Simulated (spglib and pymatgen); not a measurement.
# Zn$_{2}$PHO$_{5}$ in P-1

Space group P-1 (No. 2); a = 5.611 Å, b = 5.758 Å, c = 6.586 Å, α = 77.93°, β = 77.67°, γ = 87.34°

```csv
atom,site,symmetry,x,y,z
Zn,2i,1,0.3870,0.2509,0.5001
Zn,2i,1,0.9719,0.2599,0.1883
H,2i,1,0.5709,0.0800,0.1795
P,2i,1,0.1630,0.7493,0.2767
O,2i,1,0.2243,0.0053,0.1528
O,2i,1,0.0582,0.6107,0.1346
O,2i,1,0.3988,0.6208,0.3346
O,2i,1,0.0295,0.2490,0.5133
O,2i,1,0.6422,0.1033,0.2978
```

### Question
Decompose the zone-centre vibrations into irreducible representations and say which are IR or Raman active.

### Answer
Point group -1, 18 atoms in the primitive cell, 54 modes. Γ = 27Ag + 27Au. Acoustic: 3Au. IR active: 24Au. Raman active: 27Ag. Silent: none. (Labels as in phonopy's character tables, standard setting.)

The structure is the DFT-relaxed one (GGA, GGA+U or r2SCAN) of Materials Project entry mp-722516. Analysis: spglib and pymatgen, 0.01 Å.
